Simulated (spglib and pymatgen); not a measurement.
A powder of Dy$_{2}$Sn$_{2}$O$_{7}$ is cubic.

Simulated powder pattern, Fe Kα, λ = 1.93735 Å (kinematic, ideal powder, no thermal factors, no anomalous dispersion; the 18 strongest lines at most, above 1 %, up to 2θ = 90°):

```tsv
2θ (°)	I/Imax (%)
18.58	2.0
37.67	100
43.78	33
47.94	3.1
57.93	1.2
63.63	45
76.37	42
80.44	9.9
```

### Question
What lattice and cell parameters give these lines?

### Answer
With 1/d² = (h² + k² + l²)/a², the values of sin²θ stand in the ratios 3 : 12 : 16 : 19 : 27 : 32 : 44 : 48. Centring F, a = b = c = 10.394 Å, α = β = γ = 90.00°. Lines: 18.58° (111), 37.67° (222), 43.78° (400), 47.94° (331), 57.93° (511)+(333), 63.63° (440), 76.37° (622), 80.44° (444). The structure behind the pattern has space group Fd-3m, origin choice 1 (No. 227); the lines alone need not fix it.

The structure is the DFT-relaxed one (GGA, GGA+U or r2SCAN) of Materials Project entry mp-20845. (spglib and pymatgen; tolerance 0.01 Å.)
